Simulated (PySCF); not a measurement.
Gas-phase reaction: Cu + C3H8 ⇌ CuH + C3H7 (n-propyl)

Method: PySCF energies (xtb for GFN2) plus ideal-gas RRHO corrections (1 bar). † marks an energy on the PBE0/def2-TZVP geometry and frequencies; other levels use their own. MP2 and CCSD(T) freeze the core. Open shells (unrestricted): Cu (multiplicity 2), C3H7 (n-propyl) (multiplicity 2); the rest are closed-shell singlets. GFN2 has no spin-polarisation term. B3LYP is the form with VWN-RPA correlation. Cu: all electrons, no relativistic terms. No R ln 2 is added for the mirror-image form of C3H7 (n-propyl). MP2 isn't extrapolated to the basis-set limit; its ΔH°(298 K) is 183.2 kJ in def2-SVP and 171.4 kJ in def2-TZVPP. CCSD(T) isn't extrapolated to the basis-set limit. The harmonic model lacks anharmonicity and excited electronic states, which grow with temperature; levels with a mode under 35 cm⁻¹ are left out. Internal rotation in C3H8, C3H7 (n-propyl) is treated as a harmonic vibration of one conformer, which makes the entropy rough. Warning, large T1 diagnostic: CuH (CCSD(T)/def2-SVP†). Warning, point group unlike the PBE0 one: C3H7 (n-propyl) (GFN2-xTB).

ΔH° and ΔS° at 298 K: B3LYP/def2-TZVP† 162 kJ, 50 J/K; CCSD(T)/def2-SVP† 174 kJ, 50 J/K; GFN2-xTB -145 kJ, 57 J/K; MP2/def2-TZVPP† 171 kJ, 50 J/K; PBE0/def2-TZVP 169 kJ, 50 J/K; ωB97X-V/def2-TZVP† 169 kJ, 50 J/K.

Q: With the heat capacities included, give log10 K (1 bar) at 600, 800, 1000, 1200, 2500 K from B3LYP/def2-TZVP†, CCSD(T)/def2-SVP†, GFN2-xTB, MP2/def2-TZVPP†, PBE0/def2-TZVP, ωB97X-V/def2-TZVP†.

A: 
```
T (K)  B3LYP/def2-TZVP†  CCSD(T)/def2-SVP†  GFN2-xTB  MP2/def2-TZVPP†  PBE0/def2-TZVP  ωB97X-V/def2-TZVP†
-----  ----------------  -----------------  --------  ---------------  --------------  ------------------
600               -11.4              -12.5      15.7            -12.2           -12.0               -12.0
800                -7.8               -8.6      12.6             -8.4            -8.3                -8.2
1000               -5.6               -6.3      10.8             -6.1            -6.0                -6.0
1200               -4.2               -4.7       9.6             -4.6            -4.5                -4.5
2500               -0.5               -0.7       6.4             -0.6            -0.6                -0.6
```
